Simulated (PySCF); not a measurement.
Gas-phase reaction: SbH3 + SbCl3 → 2 Sb + 3 HCl

Computed with PySCF and rigid-rotor harmonic-oscillator thermochemistry at 1 bar. † marks an energy on the PBE0/def2-TZVP geometry and frequencies; other levels use their own. Open shells (unrestricted): Sb (multiplicity 4); the rest are closed-shell singlets. Sb: scalar-relativistic def2 core potential, no spin-orbit coupling.

| level | ΔH°(298 K), kJ |
|---|---|
| M06-2X/def2-TZVP† | ? |
| PBE/def2-SVP | 487 |
| PBE/def2-TZVP† | ? |
| PBE0/def2-TZVP | 451 |
| ωB97M-V/def2-TZVP† | 455 |

Task: Some entries are withheld; supply them.

Result: 
- M06-2X/def2-TZVP†, ΔH°(298 K), kJ: 334
- PBE/def2-TZVP†, ΔH°(298 K), kJ: 494
